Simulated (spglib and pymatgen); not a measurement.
## Y5Mg24 structure problem

Space group I-43m (No. 217); a = b = c = 11.236 Å, α = β = γ = 90.00°

```csv
atom,site,symmetry,x,y,z
Y,8c,.3m,0.1881,0.1881,0.1881
Y,2a,-43m,0.0000,0.0000,0.0000
Mg,24g,..m,0.0894,0.0894,0.7202
Mg,24g,..m,0.1432,0.1432,0.4698
```

Q: List the spots of the zero-order Laue zone for the beam along [010].

A: one of each Friedel pair, out to 0.40 1/Å (kinematic intensities, thin crystal, no double diffraction; above 0.5 % of the strongest):

| hkl | g (1/Å) | d (Å) | I (%) |
|---|---|---|---|
| 101 | 0.126 | 7.945 | 4.7 |
| 1 0 -1 | 0.126 | 7.945 | 4.7 |
| 200 | 0.178 | 5.618 | 6.7 |
| 002 | 0.178 | 5.618 | 6.7 |
| 202 | 0.252 | 3.973 | 6.1 |
| 2 0 -2 | 0.252 | 3.973 | 6.1 |
| 400 | 0.356 | 2.809 | 3.9 |
| 004 | 0.356 | 2.809 | 3.9 |
| 303 | 0.378 | 2.648 | 100 |
| 3 0 -3 | 0.378 | 2.648 | 100 |
| 402 | 0.398 | 2.513 | 0.7 |
| 4 0 -2 | 0.398 | 2.513 | 0.7 |
| 204 | 0.398 | 2.513 | 0.7 |
| 2 0 -4 | 0.398 | 2.513 | 0.7 |

The structure is the DFT-relaxed one (GGA, GGA+U or r2SCAN) of Materials Project entry mp-1988. By spglib and pymatgen, symprec 0.01 Å.
